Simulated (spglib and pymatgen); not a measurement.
An unreduced description of a crystal follows.

```
CELL_PARAMETERS angstrom
     -8.69810   -11.41197    -7.48514
      6.05475     1.77422    -3.12119
      7.89332    -9.01161    -5.68571
ATOMIC_POSITIONS crystal
  Al 0.79840 0.74244 0.55890
  Al 0.18172 0.13558 0.04908
  Al 0.29840 0.86894 0.43240
  Al 0.68172 0.00908 0.17558
  Cl 0.81550 0.01021 0.06097
  Cl 0.58701 0.99273 0.09722
  Cl 0.02538 0.96245 0.06587
  Cl 0.31550 0.17505 0.89613
  Cl 0.52538 0.55685 0.47147
  Cl 0.16462 0.37329 0.54701
  Cl 0.39311 0.88529 0.51076
  Cl 0.45474 0.32117 0.13651
  Cl 0.66462 0.70297 0.71185
  Cl 0.08701 0.77309 0.31686
  Cl 0.66462 0.20845 0.71185
  Cl 0.95474 0.91557 0.54211
  Cl 0.16462 0.86781 0.54701
  Cl 0.81550 0.50473 0.06097
  Cl 0.89311 0.10493 0.29112
  Cl 0.31550 0.66957 0.89613
  Rb 0.82895 0.04799 0.78390
  Rb 0.32895 0.68559 0.14630
  Rb 0.65117 0.19243 0.46168
  Rb 0.15117 0.83003 0.82408
```

Find the space group, the conventional cell and the occupied Wyckoff positions.

Orthorhombic, point group mmm, Pearson symbol oP24; the primitive cell holds 24 atoms. Sites, in one of the equivalent choices of origin:

Space group Pnma (No. 62); a = 11.2379 Å, b = 7.0391 Å, c = 9.2777 Å, α = β = γ = 90.00°

```
atom  site  symmetry       x       y       z
----  ----  --------  ------  ------  ------
Rb      4c       .m.  0.1812  0.2500  0.6611
Al      4c       .m.  0.0632  0.2500  0.1917
Cl      4c       .m.  0.3902  0.2500  0.4030
Cl      4c       .m.  0.2028  0.2500  0.0353
Cl      8d         1  0.0824  0.0027  0.3254
```

Coordinates from mp-1209422 of the Materials Project (computed, not measured). Analysis: spglib and pymatgen, 0.01 Å.
